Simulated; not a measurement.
Trial structure: C3Ge3, start arrangement: zigzag chain, atoms in the order Ge-C-Ge-C-Ge-C.

```xyz
6

Ge    -0.4806     0.0000    -4.1809
C      0.4806     0.0000    -2.5085
Ge    -0.4806     0.0000    -0.8362
C      0.4806     0.0000     0.8362
Ge    -0.4806     0.0000     2.5085
C      0.4806     0.0000     4.1809
```
Charge 0, spin multiplicity 1.

Question: Describe the outcome of relaxing it with PBE0-D3(BJ)/def2-TZVP, restricted.

Answer: After 15 energy evaluations the energy has fallen by 1.36 eV and the network of the start is kept, and the end is a bent chain Ge–C–Ge–C–Ge–C. The end point (Cs): very flat minimum (lowest mode 17 cm⁻¹; its symmetry is not resolved).

Final geometry:
```xyz
6

Ge    -1.2336     0.0000    -3.5586
C      0.2107     0.0000    -2.5338
Ge     0.4562     0.0000    -0.8060
C      1.2160     0.0000     0.8221
Ge     0.1044     0.0000     2.2232
C     -0.7537     0.0000     3.8532
```

Another start of this set ends 7.26 eV lower at this level (three-dimensional, 11 bonds (1 C with 2 neighbours, 1 C with 4 neighbours, 1 C with 5 neighbours, 2 Ge with 3 neighbours, 1 Ge with 5 neighbours); Cs). The multiplicity was held at 1; other spin states were not compared, and one may lie lower. Bonds are judged by distance (1.2 times the sum of covalent radii, 1.32 for bridging hydrogen, 1.5 where pieces are held stiffly; atoms across a flat four-ring of two O, N, S or halogen bridges, and doubly bridged s-block atoms, are not joined).
